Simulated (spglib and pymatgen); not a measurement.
Film: Pr3Ga10Ni, Pmmm (No. 47), a = 4.2571 Å, b = 4.2777 Å, c = 15.2116 Å, α = β = γ = 90.00°.

Substrate: TiO2, P4₂/mnm (No. 136), a = b = 4.5998 Å, c = 2.9592 Å, α = β = γ = 90.00°; face (001).

Question: How well do low-index faces of Pr3Ga10Ni match TiO2 (001)? Give a small common cell within about 3 % in length and 1 % in angle.

Answer: This is not unique; one that fits is lattice matching after Zur and McGill, cells up to 250 Å², about 3 % in length and 1 % in angle, strain as put on the film; geometry alone, chemistry at the interface ignored.

```
film face  film meshes  substrate meshes  area (Å²)  side 1 (Å)  side 2 (Å)  angle (°)  strain 1 (%)  strain 2 (%)
---------  -----------  ----------------  ---------  ----------  ----------  ---------  ------------  ------------
(100)             none                 –          –           –           –          –             –             –
(010)             none                 –          –           –           –          –             –             –
(001)                9                 8      169.3       13.01       13.01       90.0          +1.9          +1.4
(110)             none                 –          –           –           –          –             –             –
```

TiO2: Structure: Materials Project mp-2657, relaxed with DFT.

Structure: Materials Project mp-632810, relaxed with DFT. By spglib and pymatgen, symprec 0.01 Å.
